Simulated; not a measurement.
The volume per atom in a series of structures.

Cell A: Ba (bcc, Im-3m), 1 atom in the cell, k-point mesh 18×18×18 on the run's own vectors.
```yaml
crystal:
  lattice:
    - [-2.51250, 2.51250, 2.51250]
    - [2.51250, -2.51250, 2.51250]
    - [2.51250, 2.51250, -2.51250]
  atoms:
    - { symbol: Ba, position: [0.00000, 0.00000, 0.00000] }
```

Cell B: Ba (hcp, P6₃/mmc), 2 atoms in the cell; this is a structure built by hand that this text hasn't matched to a measured one, k-point mesh 18×18×8 on the run's own vectors.
```xyz
2
Lattice="4.4817 0.0000 0.0000 -2.2409 3.8813 0.0000 0.0000 0.0000 7.3370" Properties=species:S:1:pos:R:3 pbc="T T T"
Ba     0.0000     2.5875     1.8343
Ba     2.2409     1.2938     5.5028
```

Computed with an electronic-structure code (plane waves, PAW), the program's default PAW set. Each column's cells are at rest at that level. The structures are the rest points that the relaxations reached, not proven lowest. The meshes named are those of the closing points.

Values (Å³):

```csv
cell,PBE,r2SCAN (own geometry)
A,63.44,65.27
B,63.81,66.49
```

With PBE the value of B exceeds that of A by 0.37 Å³. With r2SCAN (own geometry) the value of B exceeds that of A by 1.22 Å³.

The program is an electronic-structure code.
